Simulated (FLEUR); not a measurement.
A user runs FLEUR on TaS₂ (P-3m1, 3 atoms in the cell) and asks whether the run is sound. The aim is a self-consistent single point with DFT, LDA (Perdew-Zunger), all-electron FLAPW (FLEUR), scalar-relativistic valence.

Cell that was meant: a = 3.5918 Å, b = 3.5918 Å, c = 5.7943 Å, α = 90.00°, β = 90.00°, γ = 120.00°.

Part of the input:

```xml

&comp jspins=1 /
&exco xctyp='pz' /
&kpt div1=1 div2=1 div3=1 /
&end /
# inp.xml
<?xml version="1.0" encoding="UTF-8" standalone="no"?>
```

Output (repeated stretches shortened):

```
      Welcome to FLEUR        (www.flapw.de)
      MaX-Release 8.1          (www.max-centre.eu)

 ========== k-point set info ==========
 Selected k-point list: default-1
 k-point list type: mesh
 1 x 1 x 1
 Number of k points: 1

 ------------Calculation Setup---------------------------
           1
 Number of basis functions:          764
 Iteration:     1   Distance:      14.87627440 me/bohr^3
 Iteration:     2   Distance:      13.45257798 me/bohr^3
 Iteration:     3   Distance:       7.50933452 me/bohr^3
 Iteration:     4   Distance:       6.12989906 me/bohr^3
 Iteration:     5   Distance:       4.03230792 me/bohr^3
   [... 14 lines left out ...]
 Iteration:    20   Distance:       0.00047267 me/bohr^3
 Iteration:    21   Distance:       0.00002324 me/bohr^3
 Iteration:    22   Distance:       0.00001765 me/bohr^3
 Iteration:    23   Distance:       0.00000821 me/bohr^3
 Reset of history
 Run finished successfully
 Stop message:
   Structural relaxation: new displacements generated

[file out, last iteration]
             iter=     24
[...]
          total density-effective poten   -2.8331781469E+04
          total charge density-energy d   -3.5725212811E+02
 Updated energy parameters for spin:           1
[...]
 fermi energy and band-weighting factors:
FERMIE:
          first approx. to ef    (T=0)  :   0.278357 htr   (energy of the highest occ. eigenvalue)
          number of occ. states  (T=0)  :         20
          first approx. to seigv (T=0)  : -15.383851 htr
          sum of weights of occ. states :  20.000000
          sum of semicore charge        :   0.000000 e
FERHIS:  Fermi-Energy by histogram:
   [... lines left out ...]
          bandgap                     :   0.000000 htr
          charge neutrality (T=0)     :   1.000000    (zero if the highest occ. eigenvalue is "entirely" occupied)
     EF_NEWTON:  Adjust Fermi-Energy by Newton-Method.
 Direct bandgap for spin            1 :    1.7192751902486147E-002  Htr
 ---->    free energy=                    -16412.6771470292 htr
   [... lines left out ...]
      extrapolation for T->0
 ---->    total electron energy=          -16412.6677566406 htr
 ***** TOTAL FORCES ON ATOMS *****
 TOTAL FORCE FOR ATOM TYPE=  1  X=  0.000   Y=  0.000   Z=  0.000
                       FX_TOT= 0.000000 FY_TOT= 0.000000 FZ_TOT= 0.000000
 TOTAL FORCE FOR ATOM TYPE=  2  X=  3.394   Y= -1.959   Z=  2.759
                       FX_TOT= 0.000000 FY_TOT= 0.000000 FZ_TOT=-0.111207
```

FLEUR gives forces in its relaxation mode, with a further iteration, so its stop message speaks of a relaxation.

Question: Can these results be used? Check the input.

Answer: The run is not sound. The fault is a single k-point for a small metallic cell. One k-point cannot sample the Fermi surface of a small cell. To fix it, use a converged k-point mesh. The run converged in 23 iterations without an error; against the sound input the free energy goes up by 3.15 eV/atom.

An input that runs soundly differs in these lines (not the only fix; some lines may just follow from the change or write a value another way):
```diff
-&kpt div1=1 div2=1 div3=1 /
+&kpt div1=6 div2=6 div3=3 gamma=t /
```

With that input, the run converged in 19 iterations: free energy E − TS -446621.1502 eV; Fermi level (on the code's own zero) 7.17 eV (DFT, LDA (Perdew-Zunger), all-electron FLAPW (FLEUR), scalar-relativistic valence).

On the sound input: the starting cell was generated: these elements placed on a structure prototype, without a prior relaxation; it need not be a known phase or ordering of this composition. Spin-orbit coupling is off. Spin polarisation is off; with an odd number of electrons in the cell that forces a metal, and a magnetic state may lie lower. Values depend on the basis (sphere radii, cutoffs, local orbitals), which need not be converged. The log's line on a gap gives a spacing of levels on this mesh, which the program prints for metals too.
